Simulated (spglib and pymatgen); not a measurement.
Eu(BOs)$_{4}$: tetragonal, a = 7.5866 Å, b = 7.5866 Å, c = 4.0356 Å, α = 90.00°, β = 90.00°, γ = 90.00°.

Q: Give the spacings of the planes (2 -2 1) and (213) and the angle between them.

A: d(2 -2 1) = 2.234 Å, d(213) = 1.251 Å, angle between normals 52.3°; both lie in the zone [-7 -4 6].

Q: Compute d for (013) and (1 -1 1) and their interplanar angle.

A: d(013) = 1.325 Å, d(1 -1 1) = 3.225 Å, angle between normals 44.5°; both lie in the zone [4 3 -1].

Q: Compute d for (0 -2 3) and (130) and their interplanar angle.

A: d(0 -2 3) = 1.268 Å, d(130) = 2.399 Å, angle between normals 108.5°; both lie in the zone [-9 3 2].

Coordinates from mp-1189309 of the Materials Project (computed, not measured). (spglib and pymatgen; tolerance 0.01 Å.)
